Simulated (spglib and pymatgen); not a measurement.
**La₂TiZnO₆ in P2₁/c**

Space group P2₁/c (No. 14); a = 5.602 Å, b = 5.707 Å, c = 9.727 Å, α = 90.00°, β = 125.11°, γ = 90.00°

```csv
atom,site,symmetry,x,y,z
La,4e,1,0.2591,0.0447,0.2491
Ti,2b,-1,0.5000,0.5000,0.5000
Zn,2c,-1,0.0000,0.0000,0.5000
O,4e,1,0.3529,0.2831,0.0496
O,4e,1,0.2643,0.8019,0.0461
O,4e,1,0.1703,0.4739,0.2601
```

Expand the sites to the full conventional cell.

20 atoms, in fractional coordinates:

```csv
atom,x,y,z
La,0.2591,0.0447,0.2491
La,0.2591,0.4553,0.7491
La,0.7409,0.5447,0.2509
La,0.7409,0.9553,0.7509
Ti,0.5000,0.0000,0.0000
Ti,0.5000,0.5000,0.5000
Zn,0.0000,0.0000,0.5000
Zn,0.0000,0.5000,0.0000
O,0.3529,0.2169,0.5496
O,0.3529,0.2831,0.0496
O,0.6471,0.7169,0.9504
O,0.6471,0.7831,0.4504
O,0.2643,0.6981,0.5461
O,0.2643,0.8019,0.0461
O,0.7357,0.1981,0.9539
O,0.7357,0.3019,0.4539
O,0.1703,0.0261,0.7601
O,0.1703,0.4739,0.2601
O,0.8297,0.5261,0.7399
O,0.8297,0.9739,0.2399
```

The structure is the DFT-relaxed one (GGA, GGA+U or r2SCAN) of Materials Project entry mp-558528. By spglib and pymatgen, symprec 0.01 Å.
